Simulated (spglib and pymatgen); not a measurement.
Space group Pbam (No. 55); a = 5.919 Å, b = 11.447 Å, c = 3.540 Å, α = β = γ = 90.00°

```
atom  site  symmetry       x       y       z
----  ----  --------  ------  ------  ------
Tm      4h       ..m  0.3712  0.1500  0.5000
B       4g       ..m  0.0243  0.1920  0.0000
B       4g       ..m  0.2091  0.3140  0.0000
B       4g       ..m  0.1356  0.4703  0.0000
B       4g       ..m  0.1131  0.0473  0.0000
Os      4h       ..m  0.3578  0.4059  0.5000
```

Task: Do the factor-group analysis of the Γ-point phonons.

Result: Point group mmm, 24 atoms in the primitive cell, 72 modes. Γ = 12Ag + 12B1g + 6B2g + 6B3g + 6Au + 6B1u + 12B2u + 12B3u. Acoustic: B1u + B2u + B3u. IR active: 5B1u + 11B2u + 11B3u. Raman active: 12Ag + 12B1g + 6B2g + 6B3g. Silent: 6Au. (Labels as in phonopy's character tables, standard setting.)

Structure: Materials Project mp-982777, relaxed with DFT. Analysis: spglib and pymatgen, 0.01 Å.
